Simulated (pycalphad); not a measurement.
An equivalent pycalphad script:

```python
from pycalphad import Database, equilibrium, calculate, variables as v
import numpy as np
db = Database('COST507.tdb')
comps = ['MG', 'LI', 'AL', 'VA']
phases = ['AL12MG17', 'AL2LI3', 'AL4LI9', 'ALLI', 'ALLIMG_TAU', 'ALMG_BETA', 'ALMG_EPS', 'ALMG_GAMMA', 'BCC_A2', 'FCC_A1', 'HCP_A3', 'LIQUID']
eq = equilibrium(db, comps, phases, {v.X('LI'): 0.048, v.X('AL'): 0.0117, v.T: np.arange(1050, 349, -20), v.P: 101325, v.N: 1}, output=['HM', 'SM'])
```

Computed with pycalphad from the COST 507 light-alloy database (1999), at 1 atm. These are 1990s assessments: newer ones move some temperatures and phases. Phase fractions are per mole of atoms. Kinetics are ignored, which matters at the lower temperatures.

Results at three of the temperatures:

```
T = 1010.00 K, P = 101325 Pa, N = 1 mol of atoms
G = -50164 J/mol, H = 28439 J/mol, S = 77.82 J/(mol K)  (SER reference)
chemical potentials (J/mol): Mg -48387, Li -77174, Al -82193
phase             fraction      x(Mg)      x(Li)      x(Al)
LIQUID              1.0000     0.9403     0.0480     0.0117
```

```
T = 790.00 K, P = 101325 Pa, N = 1 mol of atoms
G = -34871 J/mol, H = 13369 J/mol, S = 61.06 J/(mol K)  (SER reference)
chemical potentials (J/mol): Mg -33557, Li -56343, Al -52417
phase             fraction      x(Mg)      x(Li)      x(Al)
HCP_A3              1.0000     0.9403     0.0480     0.0117
```

```
T = 550.00 K, P = 101325 Pa, N = 1 mol of atoms
G = -21415 J/mol, H = 6413 J/mol, S = 50.60 J/(mol K)  (SER reference)
chemical potentials (J/mol): Mg -20428, Li -38342, Al -31270
phase             fraction      x(Mg)      x(Li)      x(Al)
HCP_A3              1.0000     0.9403     0.0480     0.0117
```

Changes of the phase set, refined by bisection:

```tsv
T (K)	phases above	phases below
906.3	liquid	hcp + liquid
885.7	hcp + liquid	hcp
533.1	hcp	ALLI + hcp
```

Database names, with the compositions (at.%) that they take in these runs: ALLI: Li 50 Al 49 Mg 1. HCP_A3 is hcp.
